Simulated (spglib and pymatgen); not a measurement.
```
NaTbCl4
1.0
    6.61914     0.00000     0.00000
    1.29068     6.59803     0.00000
    0.22346     0.01549     6.94445
Na Tb Cl
2 2 8
Cartesian
  1.90258   1.29511   3.71861
  6.23069   5.31841   3.22584
  5.62510   1.97861   0.38146
  2.50818   4.63490   6.56299
  4.37256   1.36715   2.56070
  3.76072   5.24637   4.38375
  0.68884   0.01670   1.45222
  7.44444   6.59682   5.49223
  1.02566   3.31728   1.71146
  7.10762   3.29623   5.23299
  4.67996   4.54256   0.83563
  3.45332   2.07095   6.10882
```

Task: Compute the reciprocal basis b1, b2, b3 (a_i·b_j = 2π δ_ij).

Result: rows in 1/Å:
```
 0.9492  -0.1857  -0.0301
 0.0000   0.9523  -0.0021
 0.0000   0.0000   0.9048
```

Zone volume 0.8179 Å⁻³.

Task: How many irreducible k-points remain of a Γ-centred 4×4×4 mesh, with time reversal?

Result: 36 of 64.

The structure is the DFT-relaxed one (GGA, GGA+U or r2SCAN) of Materials Project entry mp-1209961. By spglib and pymatgen, symprec 0.01 Å.
